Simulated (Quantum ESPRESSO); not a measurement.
Worked example: self-consistent single point of a (110) slab of CsBr (cut from a parent of space group no. 221; 4 atoms in the cell) in Quantum ESPRESSO.

Computed with LDA (PW92), PseudoDojo standard norm-conserving (LDA) pseudopotentials (plane waves; Quantum ESPRESSO).

The change in words: vacuum of 8 angstrom (first run: 14 Å). Reference geometry:
```xyz
4
Lattice="6.1541 0.0000 0.0000 0.0000 4.3516 0.0000 0.0000 0.0000 17.0587" Properties=species:S:1:pos:R:3 pbc="T T T"
Cs     5.7145     0.0000     7.0000
Cs     2.6374     0.0000    10.0587
Br     2.6374    -2.1758     7.0000
Br     5.7145    -2.1758    10.0587
```

Reference input (self-consistent single point, DFT, LDA (PW92), plane waves, PseudoDojo standard norm-conserving (LDA) pseudopotentials): ecutwfc = 50 Ry; occupations = smearing; smearing = methfessel-paxton; degauss = 0.019992 Ry; mixing_mode = local-TF; potentials = {Cs: Cs.upf, Br: Br.upf}; K_POINTS = automatic 3 4 1 0 0 0; conv_thr = 1e-10 Ry; mixing_beta = 0.3. This run's input differs from it in these lines:

```diff
@@ -12,3 +12,3 @@
     celldm(2) = 0.707106892465
-    celldm(3) = 2.771945127553
+    celldm(3) = 1.796976919605
     nat = 4
@@ -29,6 +29,6 @@
 ATOMIC_POSITIONS {crystal}
-Cs    0.9285710000    0.0000000000    0.4103480000
-Cs    0.4285710000    0.0000000000    0.5896520000
-Br    0.4285710000   -0.5000000000    0.4103480000
-Br    0.9285710000   -0.5000000000    0.5896520000
+Cs    0.9285710000    0.0000000000    0.3617060000
+Cs    0.4285710000    0.0000000000    0.6382940000
+Br    0.4285710000   -0.5000000000    0.3617060000
+Br    0.9285710000   -0.5000000000    0.6382940000
 K_POINTS {automatic}
```

Log, with long lists cut:

```
     Self-consistent Calculation

     iteration #  1     ecut=    50.00 Ry     beta= 0.30

     Threshold (ethr) on eigenvalues was too large:
     Diagonalizing with lowered threshold

     total energy              =    -157.40603344 Ry
     estimated scf accuracy    <       0.18266451 Ry

     iteration #  2     ecut=    50.00 Ry     beta= 0.30

     negative rho (up, down):  1.988E-05 0.000E+00

     total energy              =    -157.33948397 Ry
     estimated scf accuracy    <       0.13284443 Ry

     iteration #  3     ecut=    50.00 Ry     beta= 0.30

     total energy              =    -157.35515683 Ry
     estimated scf accuracy    <       0.01856255 Ry

   [... 10 blocks of this kind left out ...]

     iteration # 14     ecut=    50.00 Ry     beta= 0.30

     total energy              =    -157.35643985 Ry
     estimated scf accuracy    <          4.9E-10 Ry

     iteration # 15     ecut=    50.00 Ry     beta= 0.30
     End of self-consistent calculation

     the Fermi energy is     0.9015 ev

!    total energy              =    -157.35643985 Ry
     estimated scf accuracy    <          3.0E-11 Ry
     smearing contrib. (-TS)   =       0.00000000 Ry
     internal energy E=F+TS    =    -157.35643985 Ry

     convergence has been achieved in  15 iterations

     Forces acting on atoms (cartesian axes, Ry/au):

     atom    1 type  1   force =    -0.00000003    0.00000000    0.01056051
     atom    2 type  1   force =    -0.00000003    0.00000000   -0.01056051
     atom    3 type  2   force =     0.00000003    0.00000000    0.00891012
     atom    4 type  2   force =     0.00000003   -0.00000000   -0.00891012

     Total force =     0.019540     Total SCF correction =     0.000001

          total   stress  (Ry/bohr**3)                   (kbar)     P=      -13.58
  -0.00016012   0.00000000   0.00000000          -23.56        0.00        0.00
   0.00000000  -0.00005892   0.00000000            0.00       -8.67        0.00
   0.00000000   0.00000000  -0.00005786            0.00        0.00       -8.51

   JOB DONE.
```

The run converged in 15 iterations. Against the reference run the free energy is nearly the same (within 1 meV/atom), the largest force hardly changes (0.274 to 0.272 eV/Å) and the gap on the mesh goes from 3.650 to 3.514 eV. The full log also holds: “c_bands:  1 eigenvalues not converged”.

The starting cell comes from a database of computed structures (which also holds hypothetical and non-ambient phases and stackings), without a prior relaxation at this level. The slab is cut from that crystal, and its faces are unrelaxed. Its lattice was rescaled in the plane by a random factor within 2.5 % of one. Spin polarisation is off, though cut faces can carry moments; a gap of a slab can lie between surface states.

Cost on one core of a shared machine: roughly 30 s.
